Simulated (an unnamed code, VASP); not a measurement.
# GaP: VASP beside the unnamed code

Wanted: the spread between two codes on one cell, functional and k mesh.

Main program and level: unnamed code; plane waves, with VASP 6.6.1 beside it; zone-centre phonons at r2SCAN.

**1. The structure**

The structure is cubic, space group F-43m (No. 216). Conventional cell: a = 5.448 Å, b = 5.448 Å, c = 5.448 Å, α = 90.00°, β = 90.00°, γ = 90.00°. Nearest to Ga lie 4 P at 2.36 Å. Nearest to P lie 4 Ga at 2.36 Å. Farther neighbours are not listed.

As a file:

```
Ga P
1.0
     0.00000    2.72420    2.72420
     2.72420    0.00000    2.72420
     2.72420    2.72420    0.00000
Ga P
1 1
Cartesian
  0.0000 0.0000 0.0000
  4.0863 4.0863 4.0863
```

**2. VASP: zone-centre phonons, r2SCAN**

Second derivatives magnify differences that forces hide, and they need a tight electronic threshold.

Lines of VASP's logs that name or quote its potential files are left out.

INCAR

```
SYSTEM = GaP
PREC = Accurate
ENCUT = 450
EDIFF = 1E-08
NELM = 100
ISMEAR = 0
SIGMA = 0.03
LREAL = .FALSE.
ALGO = Normal
METAGGA = R2SCAN
LASPH = .TRUE.
LORBIT = 11
LWAVE = .FALSE.
LCHARG = .FALSE.
KPAR = 2
IBRION = 6
NFREE = 2
POTIM = 0.015
NSW = 1
ISIF = 2
```

POSCAR

```
GaP
1.0
    0.0000000000      2.7241970356      2.7241970356
    2.7241970356      0.0000000000      2.7241970356
    2.7241970356      2.7241970356      0.0000000000
Ga P
1 1
Direct
    0.0000000000      0.0000000000      0.0000000000
    0.7500000000      0.7500000000      0.7500000000
```

KPOINTS

```
Automatic mesh
0
Gamma
8 8 8
0 0 0
```

The projector-augmented-wave data sets are Ga_d and P (PBE family, release 64).

Started as:

```bash
$ mpirun -np 2 vasp_std
```

Numbers of over 12 decimals in the logs are rounded to 6 here.

The log of the run:

```text
[banner, memory and clock lines left out]
running    2 mpi-ranks, on    1 nodes
 distrk:  each k-point on    1 cores,    2 groups
 distr:  one band on    1 cores,    1 groups

 POSCAR found type information on POSCAR GaP
 POSCAR found :  2 types and       2 ions
|                                                                             |
|               ----> ADVICE to this user running VASP <----                  |
|                                                                             |
|     You enforced a specific xc type in the INCAR file but a different       |
|     [... a line on the potential file left out ...]
|     I HOPE YOU KNOW WHAT YOU ARE DOING!                                     |
|                                                                             |

 LDA part: xc-table for (None), standard interpolation
 POSCAR, INCAR and KPOINTS ok, starting setup
 FFT: planning ... GRIDC
 FFT: planning ... GRID_SOFT
 FFT: planning ... GRID
 WAVECAR not read
 entering main loop
       N       E                     dE             d eps       ncg     rms          rms(c)
DAV:   1     0.609353948911E+02    0.60935E+02   -0.90675E+03   775   0.187E+03
DAV:   2    -0.180478041532E+02   -0.78983E+02   -0.75765E+02   839   0.312E+02
DAV:   3    -0.236451738199E+02   -0.55974E+01   -0.55743E+01   924   0.738E+01
DAV:   4    -0.237379480296E+02   -0.92774E-01   -0.92729E-01   961   0.104E+01
DAV:   5    -0.237398070354E+02   -0.18590E-02   -0.18590E-02   936   0.121E+00    0.484E+00
DAV:   6    -0.214653508163E+02    0.22745E+01   -0.66240E-01   943   0.177E+01    0.306E+00
DAV:   7    -0.214574219541E+02    0.79289E-02   -0.24091E-01   879   0.455E+00    0.172E+00
DAV:   8    -0.214616381727E+02   -0.42162E-02   -0.88203E-03   874   0.877E-01    0.792E-01
DAV:   9    -0.214619920662E+02   -0.35389E-03   -0.22783E-03   864   0.528E-01    0.756E-02
DAV:  10    -0.214619791454E+02    0.12921E-04   -0.15131E-04   857   0.112E-01    0.380E-02
DAV:  11    -0.214619775795E+02    0.15659E-05   -0.19463E-05   874   0.491E-02    0.593E-03
DAV:  12    -0.214619764085E+02    0.11710E-05   -0.16839E-06   870   0.126E-02    0.235E-03
DAV:  13    -0.214619768636E+02   -0.45518E-06   -0.22875E-07  1002   0.764E-03    0.115E-03
DAV:  14    -0.214619772871E+02   -0.42346E-06   -0.15890E-08   687   0.139E-03    0.740E-04
DAV:  15    -0.214619772891E+02   -0.20532E-08   -0.18029E-08   533   0.339E-03
   1 F= -.21461977E+02 E0= -.21461977E+02  d E =-.805441E-18
[...]
2 F= -.21460849E+02 E0= -.21460849E+02  d E =-.340850E-12
[...]
3 F= -.21460854E+02 E0= -.21460854E+02  d E =-.348036E-12
[...]
4 F= -.21460824E+02 E0= -.21460824E+02  d E =-.361852E-12
 Finite differences progress:
  Degree of freedom:   2/  2
  Displacement:        1/  2
  Total:               3/  4
 bond charge predicted
       N       E                     dE             d eps       ncg     rms          rms(c)
DAV:   1    -0.214581125125E+02    0.27117E-02   -0.30233E-01  2480   0.269E+00    0.185E-01
DAV:   2    -0.214607293358E+02   -0.26168E-02   -0.19779E-02  3245   0.110E+00    0.918E-02
DAV:   3    -0.214607797704E+02   -0.50435E-04   -0.41675E-04  2733   0.227E-01    0.402E-02
DAV:   4    -0.214608174042E+02   -0.37634E-04   -0.12396E-04  3010   0.127E-01    0.121E-02
DAV:   5    -0.214608200584E+02   -0.26542E-05   -0.23507E-05  2615   0.465E-02    0.789E-03
DAV:   6    -0.214608201683E+02   -0.10983E-06   -0.73668E-07  3227   0.850E-03    0.434E-03
DAV:   7    -0.214608202532E+02   -0.84929E-07   -0.28203E-07  2623   0.496E-03    0.302E-03
DAV:   8    -0.214608202535E+02   -0.31059E-09   -0.69365E-08  3040   0.252E-03
   5 F= -.21460820E+02 E0= -.21460820E+02  d E =-.352768E-12
 Finite differences progress:
  Degree of freedom:   2/  2
  Displacement:        2/  2
  Total:               4/  4
```

Hardware: 2 MPI ranks of Intel Xeon 6975P-C (Granite Rapids), shared host.

Parts of OUTCAR (step 2):

```text
ion  position               nearest neighbor table
   1  0.000  0.000  0.000-   2 2.36   2 2.36   2 2.36   2 2.36
   2  0.750  0.750  0.750-   1 2.36   1 2.36   1 2.36   1 2.36

  LATTYP: Found a face centered cubic cell.
 ALAT       =     5.4483940712

 Subroutine GETGRP returns: Found 24 space group operations
 (whereof 24 operations were pure point group operations)

The static configuration has the point symmetry T_d .

 Found     29 irreducible k-points:

   k-points           NKPTS =     29   k-points in BZ     NKDIM =     29   number of bands    NBANDS=     13

   dimension x,y,z NGX =    28 NGY =   28 NGZ =   28
   dimension x,y,z NGXF=    56 NGYF=   56 NGZF=   56

   ENCUT  =  450.0 eV  33.07 Ry    5.75 a.u.   6.66  6.66  6.66*2*pi/ulx,y,z

   NELECT =      18.0000    total number of electrons

 k-points in reciprocal lattice and weights: Automatic mesh
   0.00000000  0.00000000  0.00000000       0.002
   0.12500000  0.00000000  0.00000000       0.016
   0.25000000  0.00000000  0.00000000       0.016
   0.37500000  0.00000000  0.00000000       0.016
   0.50000000  0.00000000  0.00000000       0.008
   0.12500000  0.12500000  0.00000000       0.012
   0.25000000  0.12500000  0.00000000       0.047
   0.37500000  0.12500000  0.00000000       0.047
   0.50000000  0.12500000  0.00000000       0.047
[...]
-0.37500000  0.50000000  0.12500000       0.023
  -0.25000000  0.50000000  0.25000000       0.012

 average (electrostatic) potential at core
       1 -70.1746       2 -86.4420

 E-fermi :   4.6493

 k-point     1 :       0.0000    0.0000    0.0000
  band No.  band energies     occupation
    ...
      5     -10.4042      2.00000
      6      -8.5567      2.00000
      7       4.4257      2.00000
      8       4.4744      2.00000
      9       4.5208      2.00000
     10       6.8280      0.00000
     11       8.6380      0.00000
     12       8.6638      0.00000
     13       8.6921      0.00000

 k-point     2 :       0.1250    0.0000    0.0000
  band No.  band energies     occupation
    ...
      5     -10.4042      2.00000
      6      -8.3431      2.00000
      7       2.8737      2.00000
      8       4.1903      2.00000
      9       4.2546      2.00000
     10       7.3532      0.00000
     11       9.0103      0.00000
     12       9.0579      0.00000
     13       9.3411      0.00000

 k-point     3 :       0.2500    0.0000    0.0000
  band No.  band energies     occupation
    ...
      5     -10.4028      2.00000
      6      -7.7414      2.00000
      7       0.5302      2.00000
      8       3.7417      2.00000
      9       3.8072      2.00000
     10       7.0032      0.00000
     11       9.5170      0.00000
     12       9.5920      0.00000
     13      11.3696      0.00000

  Total        0.0005584      0.0030657      0.0030657      0.0000000     -0.1122672      0.0000000
  in kB        0.0221270      0.1214762      0.1214762      0.0000000     -4.4485445      0.0000000
  external PRESSURE =       0.0883598 kB  Pullay stress =       0.0000000 kB

  energy-cutoff  :      450.00
  volume of cell :       40.43
      direct lattice vectors                 reciprocal lattice vectors
     0.000000000  2.724197036  2.724197036    -0.183540322  0.183540322  0.183540322
     2.724197036  0.000000000  2.724197036     0.183540322 -0.183540322  0.183540322
     2.724197036  2.724197036  0.000000000     0.183540322  0.183540322 -0.183540322

 POSITION                                       TOTAL-FORCE (eV/Angst)
 -----------------------------------------------------------------------------------
      0.00000      0.00000      0.00000        -0.154628      0.000000      0.000000
      4.07130      4.08630      4.08630         0.154628     -0.000000     -0.000000
 -----------------------------------------------------------------------------------
    total drift:                               -0.001887      0.000006      0.000006

  FREE ENERGIE OF THE ION-ELECTRON SYSTEM (eV)
  ---------------------------------------------------
  free  energy   TOTEN  =       -21.4608202535 eV

  energy  without entropy=      -21.4608202535  energy(sigma->0) =      -21.46082025

 Eigenvectors and eigenvalues of the dynamical matrix
 ----------------------------------------------------

   1 f  =   10.797123 THz    67.840324 2PiTHz  360.153256 cm-1    44.653293 meV
             X         Y         Z           dx          dy          dz
      0.000000  0.000000  0.000000     0.000000    0.550357    0.000000
      4.086296  4.086296  4.086296     0.000000   -0.834930    0.000000

   2 f  =   10.797123 THz    67.840324 2PiTHz  360.153256 cm-1    44.653293 meV
             X         Y         Z           dx          dy          dz
      0.000000  0.000000  0.000000    -0.550357    0.000000    0.000000
      4.086296  4.086296  4.086296     0.834930    0.000000    0.000000

   3 f  =   10.797123 THz    67.840324 2PiTHz  360.153256 cm-1    44.653293 meV
             X         Y         Z           dx          dy          dz
      0.000000  0.000000  0.000000     0.000000    0.000000   -0.550357
      4.086296  4.086296  4.086296     0.000000    0.000000    0.834930

   4 f/i=    0.055143 THz     0.346473 2PiTHz    1.839370 cm-1     0.228053 meV
             X         Y         Z           dx          dy          dz
      0.000000  0.000000  0.000000     0.834930    0.000000    0.000000
      4.086296  4.086296  4.086296     0.550357    0.000000    0.000000

   5 f/i=    0.055143 THz     0.346473 2PiTHz    1.839370 cm-1     0.228053 meV
             X         Y         Z           dx          dy          dz
      0.000000  0.000000  0.000000     0.000000   -0.834930    0.000000
      4.086296  4.086296  4.086296     0.000000   -0.550357    0.000000

   6 f/i=    0.055143 THz     0.346473 2PiTHz    1.839370 cm-1     0.228053 meV
             X         Y         Z           dx          dy          dz
      0.000000  0.000000  0.000000     0.000000    0.000000    0.834930
      4.086296  4.086296  4.086296     0.000000    0.000000    0.550357

 ELASTIC MODULI CONTR FROM IONIC RELAXATION (kBar)
 Direction    XX          YY          ZZ          XY          YZ          ZX
 --------------------------------------------------------------------------------
 XX          -0.0000      0.0000     -0.0000     -0.0000      0.0000     -0.0000
 YY           0.0000     -0.0000     -0.0000     -0.0000     -0.0000     -0.0000
 ZZ          -0.0000     -0.0000     -0.0000      0.0000     -0.0000     -0.0000
 XY          -0.0000     -0.0000      0.0000   -216.2694      0.0000      0.0000
 YZ           0.0000     -0.0000     -0.0000      0.0000   -216.2694      0.0000
 ZX          -0.0000     -0.0000     -0.0000      0.0000      0.0000   -216.2694
 --------------------------------------------------------------------------------

 total charge
# of ion       s       p       d       tot
------------------------------------------
    1        0.831   0.849  10.019  11.699
    2        1.009   1.542   0.000   2.550
--------------------------------------------------
tot          1.839   2.391  10.019  14.249

[... 3 further parts left out ...]
```

CONTCAR:

```
GaP
   1.00000000000000
     0.0000000000000000    2.7241970356000000    2.7241970356000000
     2.7241970356000000    0.0000000000000000    2.7241970356000000
     2.7241970356000000    2.7241970356000000    0.0000000000000000
  Ga              P
     1     1
Direct
     0.0000000000000000    0.0000000000000000    0.0000000000000000
     0.7527531048239129    0.7472468951760869    0.7472468951760868
```

The last energy, forces, stress and levels in OUTCAR belong to the last displaced cell, not to the cell of POSCAR.

**3. The unnamed code: zone-centre phonons, r2SCAN**

The unnamed code runs on its default PAW (the set named soft_2) files.

The same cell, functional, mesh and smearing now go to the unnamed code, which takes its cutoff from its data sets.

input.yaml

```yaml
crystal:
  lattice:
    - [0.0, 2.7241970356, 2.7241970356]
    - [2.7241970356, 0.0, 2.7241970356]
    - [2.7241970356, 2.7241970356, 0.0]
  atoms:
    - { symbol: Ga, position: [0.0, 0.0, 0.0] }
    - { symbol: P, position: [0.75, 0.75, 0.75] }
hamiltonian:
  xc: r2scan
  pseudopotentials: { kind: paw }
kpoints:
  mp_grid: { grid: [8, 8, 8] }
scf:
  occupations: { method: gaussian, width: 0.03 }
phonons:
  method: dfpt
  qpoints: [[0, 0, 0]]
```

Started as:

```bash
$ dft run input.yaml --threads 4 --pin off --max-ram 9216MiB --backend cpu --events-out ev --progress --plain --runs-dir out
```

The log of the run:

```text
Engine: dft, aarch64-unknown-linux-gnu
Pseudopotentials: kind: paw
Pseudopotential: Ga, paw, valence charge 13, recommended cutoff 500 eV (meta_gga), Ga.paw
Pseudopotential: P, paw, valence charge 5, recommended cutoff 500 eV (meta_gga), P.paw
Functional definition: r2SCAN
  parameter k0 = 0.174
  parameter k1 = 0.065
  parameter a1 = 4.9479
  exchange = r2scan_x(k0 = k0, k1 = k1, a1 = a1)
  correlation = r2scan_c
Crystal: 2 atoms, lattice volume = 40.434 Å³
Basis set: ecut = 500 eV, 965 PW (Γ), exchange–correlation on 150×150×150 points (125 copies of the dense FFT grid, shifted against one another)
Bands: 13, of which v1, the nominal top of the filled ones, is band 9 counted from 1 (8 counted from 0)
Symmetry: 24 space group operations
k-points: 95 of 512 (irreducible under 4 space group operations, time reversal used)
Non-local potential: Ga, projectors of the file, l = 0: 2, l = 1: 2, l = 2: 3, l = 3: 1
Non-local potential: P, projectors of the file, l = 0: 2, l = 1: 2, l = 2: 2
PAW form: soft (Blöchl's): semilocal exchange-correlation on the pseudo side does not see the compensation charge
PAW frozen core: Ga, regenerated for the run's functional (the file was generated under x = pbe(κ = 0.804, μ = 0.219515), c = pbe(β = 0.066725))
PAW frozen core: P, regenerated for the run's functional (the file was generated under x = pbe(κ = 0.804, μ = 0.219515), c = pbe(β = 0.066725))
PAW one-centre angular grid: Ga, 590 points (default); XC on 160 Gauss nodes
PAW one-centre angular grid: P, 302 points (default); XC on 160 Gauss nodes
Initial density: superposition of atomic densities (neutral atoms: chi_scale 0, normalization atom), corrected by the library's trained network
Initial wavefunctions: pseudopotential atomic-orbital guess
Functional: x = r2scan, c = r2scan; τ floored in thin density (d = 2e-4 eV/Å³)
SCF iter   1: F=—  HF=-4550.473595 eV  |F-HF|=—  |Δ(HF+E_count)|=         —  Δρ=8.76e-3  dr2=1.84e-2  dr2_τ=7.40e-3  ethr=1.77e-3  ⟨swp⟩=6.1  Hψ=8287  notcnv=0
preconditioner: auto → none  [insulator: Δε(μ)=1.826 eV  Ē_g=16.407 eV  σ=0.030 eV  W_gap=1.00  n_scr=14 (ndim 8)  ℏωp=24.8 eV  f_vac=0.013  D(μ)=0.00/eV (n_scr^D=0)  ε∞_Penn≈3.3]
SCF iter   2: F=—  HF=-4550.484146 eV  |F-HF|=—  |Δ(HF+E_count)|=   1.06e-2  Δρ=2.32e-3  dr2=3.08e-3  dr2_τ=9.72e-5  ethr=1.02e-4  ⟨swp⟩=3.0  Hψ=3515  notcnv=0
SCF iter   3: F=—  HF=-4550.482614 eV  |F-HF|=—  |Δ(HF+E_count)|=   1.53e-3  Δρ=1.72e-3  dr2=5.12e-4  dr2_τ=7.41e-6  ethr=1.71e-5  ⟨swp⟩=2.0  Hψ=2470  notcnv=0
SCF iter   4: F=—  HF=-4550.482845 eV  |F-HF|=—  |Δ(HF+E_count)|=   2.30e-4  Δρ=2.44e-4  dr2=4.17e-5  dr2_τ=5.02e-7  ethr=2.84e-6  ⟨swp⟩=2.9  Hψ=2093  notcnv=0
SCF iter   5: F=—  HF=-4550.482832 eV  |F-HF|=—  |Δ(HF+E_count)|=   1.21e-5  Δρ=8.41e-5  dr2=2.49e-6  dr2_τ=2.93e-8  ethr=2.32e-7  ⟨swp⟩=2.0  Hψ=1529  notcnv=0
SCF iter   6: F=—  HF=-4550.482827 eV  |F-HF|=—  |Δ(HF+E_count)|=   5.37e-6  Δρ=9.77e-6  dr2=3.83e-8  dr2_τ=3.41e-9  ethr=1.38e-8  ⟨swp⟩=2.0  Hψ=2090  notcnv=0
SCF iter   7: F=—  HF=-4550.482831 eV  |F-HF|=—  |Δ(HF+E_count)|=   4.18e-6  Δρ=2.56e-6  dr2=2.24e-9  dr2_τ=4.69e-11  ethr=2.13e-10  ⟨swp⟩=2.0  Hψ=2090  notcnv=0
SCF iter   8: F=—  HF=-4550.482831 eV  |F-HF|=—  |Δ(HF+E_count)|=  9.09e-12  Δρ=2.92e-7  dr2=2.60e-11  dr2_τ=2.66e-13  ethr=1.24e-11  ⟨swp⟩=2.0  Hψ=2079  notcnv=0
SCF iter   9: F=-4550.482831 eV  HF=-4550.482831 eV  |F-HF|=1.82e-12  |Δ(HF+E_count)|=  1.82e-12  Δρ=7.02e-8  dr2=2.39e-12  dr2_τ=1.12e-14  ethr=1.00e-12  ⟨swp⟩=7.3  Hψ=7018  notcnv=0
SCF 1 converged in 9 iterations: F = -4550.482831 eV  dr2 = 2.39e-12
  greatest PAW one-centre occupation: 0.993 electrons in one spin orbital (limit 2), on the Ga atom at site 0 (counted from 0), in its partial waves of l = 2
DFPT response loops at Γ: preconditioner auto → none (the input reference at scf.mixing.eps_inf says where Resta's filter doesn't serve); β = 0.50; Broyden in place of MSR1
SCF converged after 9 iterations
Free energy (F): -4550.482831 eV
Harris-Foulkes:  -4550.482831 eV  (|F-HF|=1.82e-12)
Internal energy: -4550.482831 eV  (E = F + TS)
E sigma→0 (E₀):  -4550.482831 eV
Fermi energy:    7.860631 eV
--- Per-component energies (eV) ---
  E_band       = -67.412246
  E_kinetic    = 185.519674
  E_local      = -2201.922733  (includes V_loc(G=0)·N_el)
  E_nonlocal   = 460.450426
  E_hartree    = 1020.191951
  E_xc         = -121.010373
  E_vxc        = -124.862714  (∫ρ·V_xc dr)
  E_paw        = -2579.815499  (= ΣΔE_a)
  E_vpaw       = -432.997258  (= ΣTr[D̂ρ^β])
  E_aug_tail   = -0.000054  (compensation charges beyond the density's cutoff)
  E_vtau       = 6.016575  (kinetic-family band-sum trace: ∫τ·v_τ [+ j·A + Jᵃ·Aᵃ] dr)
  E_ewald      = -1313.152311
  E_core_change = -0.743912  (= ΣΔE_core)
  E_smearing   = -0.000000  (= −TS)
  E_closure    = 0.000000  (closes the sum)
  Σ components = -4550.482831   (vs F -4550.482831, Δ=0.00e0)
--- Band table (eV; the first three rows and the last of 95) ---
  k-point 0: bands = [... 5 lower, -6.1204, 6.9145, 6.9145, 6.9145, 9.2901, 11.0871, 11.0871, 11.0871]
  k-point 1: bands = [... 5 lower, -5.9064, 5.2899, 6.6750, 6.6750, 9.8145, 11.4539, 11.4539, 11.7767]
  k-point 2: bands = [... 5 lower, -5.3030, 2.9446, 6.2213, 6.2213, 9.4638, 11.9841, 11.9841, 13.8108]
  k-point 94: bands = [... 5 lower, -2.9228, 0.1703, 3.1963, 3.3660, 11.9478, 12.2149, 13.4558, 13.5018]
--- Phonons (Γ-DFPT): 2 representative perturbations + reference, on 95 of 512 k-points (Σ response iterations 11) ---
  k mesh reduced under 4 symmetry operations, with k and −k counted as one. Each operation leaves every solved perturbation unchanged. A smaller set is not considered because the functional reads the kinetic-energy density
  ASR residual: 1.380e-4 → 0.000e0 eV/Å²; symmetrization residual: 1.048e-5 eV/Å²
  ASR residual per site (eV/Å²): 3.24e-6 1.38e-4
  Γ frequencies (cm⁻¹): 0.00 0.00 0.00 360.42 360.42 360.42
  non-analytic LO–TO correction: not included (Born effective charges unavailable; polar crystals: no LO–TO splitting at Γ)
--- Phonons (arbitrary-q DFPT): 1 explicit q-point ---
  q = [0, 0, 0] (of the zone-centre solve; hermiticity 2.05e-6, symmetrization 5.96e-14): -0.00 -0.00 0.00 360.42 360.42 360.42
  sum rule: each row above includes the acoustic sum rule's correction from the zone centre's row sums; it moved no ω² by more than (1.10 cm⁻¹)²
```

Elapsed: 11 s, on 4 threads of Arm Neoverse V2, shared host; peak memory 1.1 GiB; 43 s of CPU time.

The column dr2 measures how far the density is from self-consistency, as an energy; F and HF (Harris–Foulkes) agree once it is small.

**4. Comparison**

Known differences besides the PAW data sets themselves: VASP keeps PBE cores, the unnamed code makes them for the functional; the cutoff is 500 eV in the unnamed code and 450 eV in VASP; VASP uses finite displacements, the unnamed code perturbation theory. Total energies have different zeros and are not compared.

Both answers:

```csv
quantity,unnamed code,VASP,difference
mode 4 to 6 (cm⁻¹),360.4,360.2,+0.07 %
```

**5. Results**

- difference in mode 4 to 6 (zone-centre phonons, r2SCAN): 0.074 %

The difference in mode 4 to 6 is 0.074 % (zone-centre phonons, r2SCAN), within the 3 % picked in this series as the mark of a large difference. How closely two codes agree says nothing of how well the functional describes the real material.

[Lines on the potential files, build, host, timing and source positions are cut from VASP's logs without a mark.]

[Logs are printed without paths, hosts, clocks, repeated set-up lines and the standing remarks that a program may print on its own settings, such as how far it seeks lower states.]

[Hosts, paths, dates, database ids (printed as entryN), source tags and the programs' standing remarks are cut or masked in the printed files.]
